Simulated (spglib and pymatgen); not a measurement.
## Gd2CoSi2: a form to analyse

```
CELL_PARAMETERS angstrom
      5.29427    -2.07219     0.00000
      5.29427     2.07219     0.00000
     -4.93426     0.00000     8.71368
ATOMIC_POSITIONS crystal
  Gd 0.00193 0.00193 0.67331
  Gd 0.99807 0.99807 0.32669
  Gd 0.81297 0.81297 0.89740
  Gd 0.18703 0.18703 0.10260
  Co 0.72666 0.72666 0.38147
  Co 0.27334 0.27334 0.61853
  Si 0.65449 0.65449 0.56536
  Si 0.34551 0.34551 0.43464
  Si 0.49984 0.49984 0.87219
  Si 0.50016 0.50016 0.12781
```

Task: Give it as an XYZ file.

Result: 
```xyz
10
Lattice="5.2943 -2.0722 0.0000 5.2943 2.0722 0.0000 -4.9343 0.0000 8.7137" Properties=species:S:1:pos:R:3 pbc="T T T"
Gd    -3.3019     0.0000     5.8670
Gd     8.9561     0.0000     2.8467
Gd     4.1802     0.0000     7.8197
Gd     1.4741     0.0000     0.8940
Co     5.8120     0.0000     3.3240
Co    -0.1577     0.0000     5.3897
Si     4.1405     0.0000     4.9264
Si     1.5138     0.0000     3.7873
Si     0.9890     0.0000     7.6000
Si     4.6653     0.0000     1.1137
```

Coordinates from mp-1080595 of the Materials Project (computed, not measured). (spglib and pymatgen; tolerance 0.01 Å.)
